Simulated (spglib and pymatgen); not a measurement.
TaNO: a form to analyse

```
CELL_PARAMETERS angstrom
      6.54474    -1.93118     0.00000
      6.54474     1.93118     0.00000
     -2.04267     0.00000     6.41321
ATOMIC_POSITIONS crystal
  Ta 0.60230 0.60230 0.20720
  Ta 0.39770 0.39770 0.79280
  Ta 0.31148 0.31148 0.19544
  Ta 0.68852 0.68852 0.80456
  N  0.75846 0.75846 0.14754
  N  0.24154 0.24154 0.85246
  N  0.44578 0.44578 0.13722
  N  0.55422 0.55422 0.86278
  O  0.64056 0.64056 0.50625
  O  0.35944 0.35944 0.49375
  O  0.86508 0.86508 0.79014
  O  0.13492 0.13492 0.20986
```

**Question.** Compute the reciprocal basis b1, b2, b3 (a_i·b_j = 2π δ_ij).

**Answer.** rows in 1/Å:
```
 0.4800  -1.6268   0.1529
 0.4800   1.6268   0.1529
 0.0000   0.0000   0.9797
```

Zone volume 1.530 Å⁻³.

**Question.** Reduce the Γ-centred 12×12×8 Monkhorst–Pack mesh by symmetry and time reversal: how many points are left?

**Answer.** 320 of 1152.

The structure is the DFT-relaxed one (GGA, GGA+U or r2SCAN) of Materials Project entry mp-5813. (spglib and pymatgen; tolerance 0.01 Å.)
